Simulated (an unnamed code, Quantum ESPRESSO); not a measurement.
# Band offsets of the CuCl/ZnS(110) superlattice, 5 + 5 layers, a = 5.326 Å, part 3 of 8

Wanted: the band alignment of the CuCl/ZnS(110) superlattice, 5 + 5 layers, a = 5.326 Å.

Quantum ESPRESSO 7.5; plane-wave DFT, LDA, GBRV ultrasoft pseudopotentials; cross-check by the unnamed code with PAW datasets.

So far. Step 3 (Ground state of bulk CuCl): The run needed 13 iterations to bring the estimated error under 1e-07 Ry.

## Step 4: Band structure of bulk CuCl

The density is frozen and the levels are solved along a path.

Contents of a.bands.in:

```
&control
  prefix = 'a.bands'
  outdir = './out'
  pseudo_dir = './pseudo'
  calculation = 'bands'
/
&system
  ibrav = 0
  nat = 4
  ntyp = 2
  ecutwfc = 40
  ecutrho = 200
  occupations = 'smearing'
  smearing = 'fd'
  degauss = 0.002
  nbnd = 34
/
&electrons
  conv_thr = 1e-07
  mixing_beta = 0.5
  electron_maxstep = 120
/
ATOMIC_SPECIES
  Cu  63.5460  cu_lda_v1.2.uspp.F.UPF
  Cl  35.4500  cl_lda_v1.4.uspp.F.UPF
CELL_PARAMETERS angstrom
  5.32600000000000 0.00000000000000 0.00000000000000
  0.00000000000000 3.76605071659955 0.00000000000000
  0.00000000000000 0.00000000000000 3.76605071659955
ATOMIC_POSITIONS crystal
  Cu  0.000000000000 0.000000000000 0.000000000000
  Cl  0.250000000000 0.500000000000 0.000000000000
  Cu  0.500000000000 0.500000000000 0.500000000000
  Cl  0.750000000000 0.000000000000 0.500000000000
K_POINTS crystal_b
6
  0.0000000000 0.0000000000 0.0000000000 20
  1.0000000000 0.0000000000 0.0000000000 1
  0.0000000000 0.0000000000 0.0000000000 20
  0.5000000000 0.0000000000 0.5000000000 1
  0.0000000000 0.0000000000 0.0000000000 20
  0.0000000000 0.5000000000 0.5000000000 1
```

Started as:

```console
$ cp -r out/a.save out/a.bands.save
$ cp out/a.xml out/a.bands.xml
$ OMP_NUM_THREADS=1 mpirun -n 4 pw.x -nk 4 -in a.bands.in > a.bands.out
```

Log:

```text
[banner, memory and clock lines left out]
Program PWSCF v.7.5 starts

          URL

     Atomic positions and unit cell read from directory:
     ./out/a.bands.save/

     Found identity + ( -0.5000 -0.5000 -0.5000) symmetry
     This is a supercell, fractional translations are disabled
     Message from routine setup:
     using ibrav=0 with symmetry is DISCOURAGED, use correct ibrav instead

     G-vector sticks info

     bravais-lattice index     =            0
     lattice parameter (alat)  =      10.0647  a.u.
     unit-cell volume          =     509.7651 (a.u.)^3
     number of atoms/cell      =            4
     number of atomic types    =            2
     number of electrons       =        52.00
     number of Kohn-Sham states=           34
     kinetic-energy cutoff     =      40.0000  Ry
     charge density cutoff     =     200.0000  Ry
     Exchange-correlation=  SLA  PZ   NOGX NOGC
                           (   1   1   0   0   0   0   0)

     celldm(1)=  10.064681  celldm(2)=   0.000000  celldm(3)=   0.000000
     celldm(4)=   0.000000  celldm(5)=   0.000000  celldm(6)=   0.000000

     crystal axes: (cart. coord. in units of alat)
               a(1) = (   1.000000   0.000000   0.000000 )
               a(2) = (   0.000000   0.707107   0.000000 )
               a(3) = (   0.000000   0.000000   0.707107 )

     reciprocal axes: (cart. coord. in units 2 pi/alat)
               b(1) = (  1.000000  0.000000  0.000000 )
               b(2) = (  0.000000  1.414214  0.000000 )
               b(3) = (  0.000000  0.000000  1.414214 )

     PseudoPot. # 1 for Cu read from file:
     ./pseudo/cu_lda_v1.2.uspp.F.UPF
     Pseudo is Ultrasoft + core correction, Zval = 19.0
     Generated by new atomic code, or converted to UPF format
     Using radial grid of  867 points,  6 beta functions with:
                l(1) =   0
                l(2) =   0
                l(3) =   1
                l(4) =   1
                l(5) =   2
                l(6) =   2
     Q(r) pseudized with  8 coefficients,  rinner =    1.150   1.150   1.150
                                                       1.150   1.150

     PseudoPot. # 2 for Cl read from file:
     ./pseudo/cl_lda_v1.4.uspp.F.UPF
     Pseudo is Ultrasoft + core correction, Zval =  7.0
     Generated by new atomic code, or converted to UPF format
     Using radial grid of  909 points,  6 beta functions with:
                l(1) =   0
                l(2) =   0
                l(3) =   1
                l(4) =   1
                l(5) =   2
                l(6) =   2
     Q(r) pseudized with  8 coefficients,  rinner =    1.300   1.300   1.300
                                                       1.300   1.300

     atomic species   valence    mass     pseudopotential
     Cu               19.00    63.54600     Cu( 1.00)
     Cl                7.00    35.45000     Cl( 1.00)

      8 Sym. Ops. (no inversion) found

   Cartesian axes

     site n.     atom                  positions (alat units)
         1        Cu     tau(   1) = (   0.0000000   0.0000000   0.0000000  )
         2        Cl     tau(   2) = (   0.2500000   0.3535534   0.0000000  )
         3        Cu     tau(   3) = (   0.5000000   0.3535534   0.3535534  )
         4        Cl     tau(   4) = (   0.7500000   0.0000000   0.3535534  )

     number of k points=    63  Fermi-Dirac smearing, width (Ry)=  0.0020
                       cart. coord. in units 2pi/alat
        k(    1) = (   0.0000000   0.0000000   0.0000000), wk =   0.0317460
        k(    2) = (   0.0500000   0.0000000   0.0000000), wk =   0.0317460
        k(    3) = (   0.1000000   0.0000000   0.0000000), wk =   0.0317460
        k(    4) = (   0.1500000   0.0000000   0.0000000), wk =   0.0317460
        k(    5) = (   0.2000000   0.0000000   0.0000000), wk =   0.0317460
        k(    6) = (   0.2500000   0.0000000   0.0000000), wk =   0.0317460
        k(    7) = (   0.3000000   0.0000000   0.0000000), wk =   0.0317460
        k(    8) = (   0.3500000   0.0000000   0.0000000), wk =   0.0317460
        k(    9) = (   0.4000000   0.0000000   0.0000000), wk =   0.0317460
        k(   10) = (   0.4500000   0.0000000   0.0000000), wk =   0.0317460
        k(   11) = (   0.5000000   0.0000000   0.0000000), wk =   0.0317460
        k(   12) = (   0.5500000   0.0000000   0.0000000), wk =   0.0317460
        k(   13) = (   0.6000000   0.0000000   0.0000000), wk =   0.0317460
        k(   14) = (   0.6500000   0.0000000   0.0000000), wk =   0.0317460
        k(   15) = (   0.7000000   0.0000000   0.0000000), wk =   0.0317460
        k(   16) = (   0.7500000   0.0000000   0.0000000), wk =   0.0317460
        k(   17) = (   0.8000000   0.0000000   0.0000000), wk =   0.0317460
        k(   18) = (   0.8500000   0.0000000   0.0000000), wk =   0.0317460
        k(   19) = (   0.9000000   0.0000000   0.0000000), wk =   0.0317460
        k(   20) = (   0.9500000   0.0000000   0.0000000), wk =   0.0317460
        k(   21) = (   1.0000000   0.0000000   0.0000000), wk =   0.0317460
        k(   22) = (   0.0000000   0.0000000   0.0000000), wk =   0.0317460
        k(   23) = (   0.0250000   0.0000000   0.0353553), wk =   0.0317460
        k(   24) = (   0.0500000   0.0000000   0.0707107), wk =   0.0317460
        k(   25) = (   0.0750000   0.0000000   0.1060660), wk =   0.0317460
        k(   26) = (   0.1000000   0.0000000   0.1414214), wk =   0.0317460
        k(   27) = (   0.1250000   0.0000000   0.1767767), wk =   0.0317460
        k(   28) = (   0.1500000   0.0000000   0.2121320), wk =   0.0317460
        k(   29) = (   0.1750000   0.0000000   0.2474874), wk =   0.0317460
        k(   30) = (   0.2000000   0.0000000   0.2828427), wk =   0.0317460
        k(   31) = (   0.2250000   0.0000000   0.3181981), wk =   0.0317460
        k(   32) = (   0.2500000   0.0000000   0.3535534), wk =   0.0317460
        k(   33) = (   0.2750000   0.0000000   0.3889087), wk =   0.0317460
        k(   34) = (   0.3000000   0.0000000   0.4242641), wk =   0.0317460
        k(   35) = (   0.3250000   0.0000000   0.4596194), wk =   0.0317460
        k(   36) = (   0.3500000   0.0000000   0.4949747), wk =   0.0317460
        k(   37) = (   0.3750000   0.0000000   0.5303301), wk =   0.0317460
        k(   38) = (   0.4000000   0.0000000   0.5656854), wk =   0.0317460
        k(   39) = (   0.4250000   0.0000000   0.6010408), wk =   0.0317460
        k(   40) = (   0.4500000   0.0000000   0.6363961), wk =   0.0317460
        k(   41) = (   0.4750000   0.0000000   0.6717514), wk =   0.0317460
        k(   42) = (   0.5000000   0.0000000   0.7071068), wk =   0.0317460
        k(   43) = (   0.0000000   0.0000000   0.0000000), wk =   0.0317460
[...]
14.4475  14.4476

          k = 0.0000 0.0000 0.0000 (  2173 PWs)   bands (ev):

  -102.9755-102.9733 -60.8643 -60.8641 -60.8641 -60.8620 -60.8619 -60.8619
    -9.6832  -8.9846   0.5880   2.2483   2.2483   2.3384   2.3385   2.3385
     5.5395   5.6975   5.6975   5.8201   5.9053   6.1317   6.1317   7.4162
     7.4163   7.4163   7.8900  10.6900  11.8448  13.9786  13.9786  13.9786
    16.2470  18.5585

          k = 0.0000 0.0354 0.0354 (  2169 PWs)   bands (ev):

  -102.9755-102.9733 -60.8643 -60.8641 -60.8641 -60.8620 -60.8619 -60.8619
    -9.6792  -8.9845   0.5958   2.2352   2.2460   2.3221   2.3377   2.3378
     5.5376   5.6948   5.6988   5.8096   5.9013   6.1312   6.1494   7.3765
     7.4064   7.4065   7.9565  10.7180  11.8625  13.9451  13.9967  13.9967
    16.2216  18.4086

          k = 0.0000 0.0707 0.0707 (  2179 PWs)   bands (ev):

  -102.9755-102.9733 -60.8643 -60.8641 -60.8641 -60.8620 -60.8619 -60.8619
    -9.6674  -8.9842   0.6192   2.1965   2.2395   2.2740   2.3357   2.3357
     5.5323   5.6867   5.7025   5.7813   5.8953   6.1299   6.1928   7.2943
     7.3776   7.3776   8.1172  10.8010  11.9147  13.8486  14.0505  14.0505
    16.1477  18.0444

          k = 0.0000 0.1061 0.1061 (  2182 PWs)   bands (ev):

  -102.9755-102.9733 -60.8643 -60.8641 -60.8641 -60.8620 -60.8619 -60.8619
    -9.6479  -8.9838   0.6577   2.1344   2.1977   2.2294   2.3323   2.3323
     5.5242   5.6737   5.7087   5.7441   5.8919   6.1278   6.2474   7.2070
     7.3309   7.3310   8.3300  10.9363  11.9990  13.7000  14.1392  14.1392
    16.0313  17.5794

          k = 0.0000 0.1414 0.1414 (  2172 PWs)   bands (ev):

  -102.9755-102.9733 -60.8643 -60.8641 -60.8641 -60.8620 -60.8619 -60.8619
    -9.6212  -8.9834   0.7107   2.0520   2.0978   2.2168   2.3279   2.3279
     5.5142   5.6562   5.7064   5.7172   5.8905   6.1254   6.3037   7.1253
     7.2685   7.2686   8.5770  11.1189  12.1111  13.5132  14.2613  14.2613
    15.8815  17.0736

          k = 0.0000 0.1768 0.1768 (  2176 PWs)   bands (ev):

  -102.9755-102.9733 -60.8643 -60.8641 -60.8641 -60.8620 -60.8620 -60.8619
    -9.5878  -8.9828   0.7774   1.9533   1.9799   2.2028   2.3224   2.3224
     5.5035   5.6347   5.6724   5.7276   5.8901   6.1228   6.3565   7.0496
     7.1928   7.1928   8.8483  11.3421  12.2446  13.3023  14.4149  14.4149
    15.7094  16.5592

          k = 0.0000 0.2121 0.2121 (  2160 PWs)   bands (ev):

  -102.9755-102.9733 -60.8642 -60.8642 -60.8642 -60.8620 -60.8620 -60.8620
    -9.5483  -8.9823   0.8564   1.8428   1.8497   2.1890   2.3162   2.3163
     5.4932   5.6102   5.6440   5.7399   5.8901   6.1203   6.4027   6.9778
     7.1065   7.1066   9.1358  11.5956  12.3906  13.0799  14.5980  14.5980
    15.5279  16.0588

          k = 0.0000 0.2475 0.2475 (  2174 PWs)   bands (ev):

  -102.9755-102.9733 -60.8642 -60.8642 -60.8642 -60.8620 -60.8620 -60.8620
    -9.5036  -8.9818   0.9454   1.7123   1.7258   2.1765   2.3093   2.3094
     5.4841   5.5837   5.6218   5.7537   5.8903   6.1182   6.4401   6.9068
     7.0127   7.0127   9.4307  11.8637  12.5362  12.8570  14.8086  14.8086
    15.3524  15.5946

          k = 0.0000 0.2828 0.2828 (  2174 PWs)   bands (ev):

  -102.9755-102.9733 -60.8642 -60.8642 -60.8642 -60.8620 -60.8620 -60.8620
    -9.4546  -8.9815   1.0401   1.5723   1.6092   2.1667   2.3022   2.3022
     5.4771   5.5563   5.6061   5.7687   5.8906   6.1166   6.4676   6.8339
     6.9141   6.9142   9.7230  12.1198  12.6428  12.6645  15.0446  15.0446
    15.1967  15.2018

          k = 0.0000 0.3182 0.3182 (  2174 PWs)   bands (ev):

  -102.9755-102.9733 -60.8643 -60.8642 -60.8642 -60.8621 -60.8620 -60.8620
    -9.4024  -8.9812   1.1289   1.4338   1.5065   2.1604   2.2949   2.2950
     5.4727   5.5293   5.5967   5.7845   5.8908   6.1156   6.4843   6.7569
     6.8136   6.8136  10.0007  12.3182  12.4459  12.7548  14.9127  15.0978
    15.3042  15.3043

          k = 0.0000 0.3536 0.3536 (  2178 PWs)   bands (ev):

  -102.9755-102.9733 -60.8643 -60.8642 -60.8642 -60.8621 -60.8621 -60.8620
    -9.3483  -8.9811   1.1736   1.3000   1.4570   2.1582   2.2877   2.2877
     5.4712   5.5039   5.5936   5.8007   5.8909   6.1152   6.4899   6.6740
     6.7135   6.7136  10.2502  12.2742  12.3961  12.7877  14.8062  15.0602
    15.5855  15.5856

          k = 0.0000 0.3889 0.3889 (  2186 PWs)   bands (ev):

  -102.9755-102.9733 -60.8643 -60.8643 -60.8642 -60.8621 -60.8621 -60.8620
    -9.2934  -8.9812   1.1289   1.1734   1.5064   2.1604   2.2807   2.2808
     5.4727   5.4815   5.5967   5.8170   5.8908   6.1156   6.4843   6.5847
     6.6163   6.6163  10.4570  12.1347  12.3182  12.7548  14.9127  15.0978
    15.5846  15.8867

          k = 0.0000 0.4243 0.4243 (  2174 PWs)   bands (ev):

  -102.9755-102.9733 -60.8643 -60.8643 -60.8642 -60.8621 -60.8621 -60.8620
    -9.2392  -8.9815   1.0401   1.0562   1.6092   2.1667   2.2742   2.2743
     5.4635   5.4771   5.6061   5.8329   5.8906   6.1166   6.4676   6.4890
     6.5240   6.5240  10.6090  12.0323  12.1198  12.6645  15.1967  15.2018
    15.5027  16.2057

          k = 0.0000 0.4596 0.4596 (  2170 PWs)   bands (ev):

  -102.9755-102.9733 -60.8643 -60.8643 -60.8642 -60.8621 -60.8621 -60.8620
    -9.1871  -8.9818   0.9455   0.9499   1.7258   2.1765   2.2683   2.2684
     5.4512   5.4841   5.6218   5.8481   5.8903   6.1182   6.3881   6.4383
     6.4384   6.4401  10.7019  11.8637  11.9659  12.5362  15.3524  15.4974
    15.5946  16.5401

          k = 0.0000 0.4950 0.4950 (  2168 PWs)   bands (ev):

  -102.9755-102.9733 -60.8644 -60.8643 -60.8642 -60.8622 -60.8622 -60.8620
    -9.1384  -8.9823   0.8560   0.8565   1.8428   2.1890   2.2631   2.2631
     5.4459   5.4932   5.6440   5.8620   5.8901   6.1203   6.2840   6.3610
     6.3610   6.4027  10.7436  11.5956  11.9267  12.3906  15.5279  15.5610
    16.0588  16.8869

          k = 0.0000 0.5303 0.5303 (  2184 PWs)   bands (ev):

  -102.9755-102.9733 -60.8644 -60.8644 -60.8642 -60.8622 -60.8622 -60.8620
    -9.0944  -8.9828   0.7752   0.7775   1.9533   2.2028   2.2586   2.2586
     5.4485   5.5035   5.6724   5.8745   5.8901   6.1228   6.1795   6.2932
     6.2933   6.3565  10.7503  11.3421  11.9026  12.2446  15.6786  15.7094
    16.5592  17.2414

          k = 0.0000 0.5657 0.5657 (  2176 PWs)   bands (ev):

  -102.9755-102.9733 -60.8644 -60.8644 -60.8642 -60.8622 -60.8622 -60.8620
    -9.0565  -8.9834   0.7084   0.7108   2.0520   2.2168   2.2549   2.2549
     5.4597   5.5143   5.7064   5.8852   5.8905   6.0779   6.1253   6.2363
     6.2363   6.3037  10.7388  11.1189  11.8847  12.1111  15.8283  15.8815
    17.0736  17.5964

          k = 0.0000 0.6010 0.6010 (  2182 PWs)   bands (ev):

  -102.9755-102.9733 -60.8644 -60.8644 -60.8642 -60.8622 -60.8622 -60.8620
    -9.0258  -8.9838   0.6560   0.6577   2.1344   2.2294   2.2520   2.2520
     5.4789   5.5242   5.7441   5.8919   5.8939   5.9837   6.1278   6.1911
     6.1911   6.2474  10.7212  10.9363  11.8693  11.9989  15.9844  16.0313
    17.5794  17.9390

          k = 0.0000 0.6364 0.6364 (  2194 PWs)   bands (ev):

  -102.9755-102.9733 -60.8644 -60.8644 -60.8642 -60.8622 -60.8622 -60.8620
    -9.0031  -8.9842   0.6183   0.6192   2.1965   2.2395   2.2499   2.2499
     5.5040   5.5323   5.7812   5.8953   5.9002   5.9024   6.1298   6.1582
     6.1583   6.1928  10.7049  10.8010  11.8565  11.9147  16.1208  16.1477
    18.0444  18.2451

          k = 0.0000 0.6718 0.6718 (  2204 PWs)   bands (ev):

  -102.9755-102.9733 -60.8644 -60.8644 -60.8642 -60.8622 -60.8622 -60.8620
    -8.9893  -8.9845   0.5956   0.5959   2.2351   2.2460   2.2487   2.2487
     5.5284   5.5377   5.8096   5.8430   5.9012   5.9041   6.1311   6.1383
     6.1384   6.1494  10.6939  10.7180  11.8479  11.8625  16.2140  16.2216
    18.4086  18.4717

          k = 0.0000 0.7071 0.7071 (  2212 PWs)   bands (ev):

  -102.9755-102.9733 -60.8644 -60.8644 -60.8642 -60.8622 -60.8622 -60.8620
    -8.9846  -8.9846   0.5880   0.5881   2.2482   2.2482   2.2482   2.2484
     5.5395   5.5395   5.8197   5.8204   5.9048   5.9058   6.1308   6.1317
     6.1317   6.1325  10.6900  10.6900  11.8448  11.8449  16.2470  16.2470
    18.5584  18.5585

     XML data file, pseudopotentials, collected wavefunctions

```

Numbers from this step:

```
valence top, on the run's zero       : 7.416 eV
conduction bottom, on the run's zero : 7.890 eV
gap by band count                    : 0.4738 eV
```

Band numbers count within the set of bands kept for display; the cell holds two formula units, so the X point along 001 folds onto the zone centre. The electronic bands at the labelled points (eV, zero at the Fermi level, which the smearing puts inside the gap; v1 is the highest filled band, c1 the lowest empty one):

| point | v4 | v3 | v2 | v1 | c1 | c2 | c3 | c4 |
| --- | --- | --- | --- | --- | --- | --- | --- | --- |
| L | -0.91 | -0.91 | -0.91 | -0.91 | 2.56 | 2.56 | 6.62 | 6.62 |
| halfway | -1.23 | -1.21 | -0.56 | -0.56 | 1.94 | 3.73 | 4.97 | 5.70 |
| Γ | -1.54 | -0.26 | -0.26 | -0.26 | 0.21 | 3.01 | 4.17 | 6.30 |
| halfway | -1.19 | -1.00 | -0.96 | -0.96 | 2.57 | 4.60 | 4.72 | 5.11 |
| X | -1.55 | -1.54 | -1.54 | -1.54 | 3.01 | 3.01 | 4.17 | 4.17 |

## Step 5: Potential by pp.x of bulk CuCl

plot_num = 11 writes the bare and Hartree potential, whose mean serves as the common reference.

Contents of a.pot.in:

```
&inputpp
  prefix = 'a'
  outdir = './out'
  filplot = 'a.pot.dat'
  plot_num = 11
/
```

Started as:

```console
$ OMP_NUM_THREADS=1 mpirun -n 4 pp.x -in a.pot.in > a.pot.out
```

Log:

```text
[banner, memory and clock lines left out]
Program POST-PROC v.7.5 starts

          URL

     ./out/a.save/

     IMPORTANT: XC functional enforced from input :
     Exchange-correlation= PZ
                           (   1   1   0   0   0   0   0)
     Any further DFT definition will be discarded
     Please, verify this is what you really want

     negative rho (up, down):  2.817E-02 0.000E+00

     Calling punch_plot, plot_num =  11
     Writing data to file  a.pot.dat
     Message from routine chdens:
     namelist plot not found or invalid, exiting
```

Electrostatic potential energy of an electron; zero at the Fermi level, which the smearing puts inside the gap. The potential energy, planar mean by z:

z (Å), potential energy, planar mean (eV) and a bar from the least value:
```
     0.00      -12.8 
     0.10      -12.2 #
     0.21      -10.5 #####
     0.31       -8.1 ##########
     0.42       -5.4 ################
     0.52       -3.0 ######################
     0.63       -1.1 ##########################
     0.73        0.1 ############################
     0.84        0.7 ##############################
     0.94        0.9 ##############################
     1.05        0.7 ##############################
     1.15        0.1 ############################
     1.26       -1.1 ##########################
     1.36       -3.0 ######################
     1.46       -5.4 ################
     1.57       -8.1 ##########
     1.67      -10.5 #####
     1.78      -12.2 #
     1.88      -12.8 
     1.99      -12.2 #
     2.09      -10.5 #####
     2.20       -8.1 ##########
     2.30       -5.4 ################
     2.41       -3.0 ######################
     2.51       -1.1 ##########################
     2.62        0.1 ############################
     2.72        0.7 ##############################
     2.82        0.9 ##############################
     2.93        0.7 ##############################
     3.03        0.1 ############################
     3.14       -1.1 ##########################
     3.24       -3.0 ######################
     3.35       -5.4 ################
     3.45       -8.1 ##########
     3.56      -10.5 #####
     3.66      -12.2 #
```

## Step 6: Planar and running averages of bulk CuCl

average.x takes the planar mean and smooths it over a window of one repeat.

Contents of a.avg.in:

```
1
a.pot.dat
1.0
40
3
7.1168044258
```

Started as:

```console
$ OMP_NUM_THREADS=1 average.x < a.avg.in > a.avg.out
```

Log:

```text
[banner, memory and clock lines left out]
Program AVERAGE v.7.5 starts

          URL

     Reading header from file  a.pot.dat
     Reading data from file  a.pot.dat
     Output written to file avg.dat

[...]
```

This step gave:

- average.x's running mean over the crystal, on the run's own zero: 2.610 eV
- mean potential by an exact Fourier window over the crystal, on the run's own zero: 2.610 eV

Electrostatic potential energy of an electron; zero at the Fermi level, which the smearing puts inside the gap; window 3.7661 Å. The potential energy, running mean by z:

| z (Å) | potential energy, running mean (eV) |
| --- | --- |
| 0.00 | -4.87 |
| 0.09 | -4.88 |
| 0.19 | -4.91 |
| 0.28 | -4.97 |
| 0.38 | -5.03 |
| 0.47 | -5.09 |
| 0.56 | -5.14 |
| 0.66 | -5.18 |
| 0.75 | -5.20 |
| 0.85 | -5.21 |
| 1.04 | -5.21 |
| 1.13 | -5.20 |
| 1.22 | -5.18 |
| 1.32 | -5.14 |
| 1.41 | -5.09 |
| 1.51 | -5.03 |
| 1.60 | -4.97 |
| 1.69 | -4.91 |
| 1.79 | -4.88 |
| 1.88 | -4.87 |
| 1.98 | -4.88 |
| 2.07 | -4.91 |
| 2.17 | -4.97 |
| 2.26 | -5.03 |
| 2.35 | -5.09 |
| 2.45 | -5.14 |
| 2.54 | -5.18 |
| 2.64 | -5.20 |
| 2.82 | -5.22 |
| 2.92 | -5.21 |
| 3.01 | -5.20 |
| 3.11 | -5.18 |
| 3.20 | -5.14 |
| 3.30 | -5.09 |
| 3.39 | -5.03 |
| 3.48 | -4.97 |
| 3.58 | -4.91 |
| 3.67 | -4.88 |

In a crystal the running mean should be flat; that of average.x keeps a ripple of 0.35 eV. The line-up therefore uses an exact Fourier window on the same potential.

(Continued in part 4 of 8.)

[Logs are printed without paths, hosts, clocks, repeated set-up lines and the standing remarks that a program may print on its own settings, such as how far it seeks lower states.]

[Hosts, paths, dates, database ids (printed as entryN), source tags and the programs' standing remarks are cut or masked in the printed files.]

[Maps of the electrostatic potential energy from the unnamed code leave out the sawtooth potential of an applied field or a dipole correction, so their vacuum need not be flat; planar profiles and work functions include it.]
